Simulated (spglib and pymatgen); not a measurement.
An unreduced description of a crystal follows.

```
CELL_PARAMETERS angstrom
      2.92790    -3.21762    19.37784
      1.84827     0.89059    10.04587
     -5.71108     4.51842    -7.21776
ATOMIC_POSITIONS crystal
  Cs 0.98612 0.66729 0.00104
  Cs 0.48612 0.91729 0.75104
```

Q: What is the symmetry of this crystal? Give space group, standard cell and sites.

A: Tetragonal, point group 4/mmm, Pearson symbol tI4; the primitive cell holds 2 atoms. Sites, in one of the equivalent choices of origin:

Space group I4₁/amd, origin choice 1 (No. 141); a = b = 5.1077 Å, c = 19.1921 Å, α = β = γ = 90.00°

| atom | site | symmetry | x | y | z |
|---|---|---|---|---|---|
| Cs | 4b | -4m2 | 0.0000 | 0.0000 | 0.5000 |

Coordinates from mp-3 of the Materials Project (computed, not measured). Analysis: spglib and pymatgen, 0.01 Å.
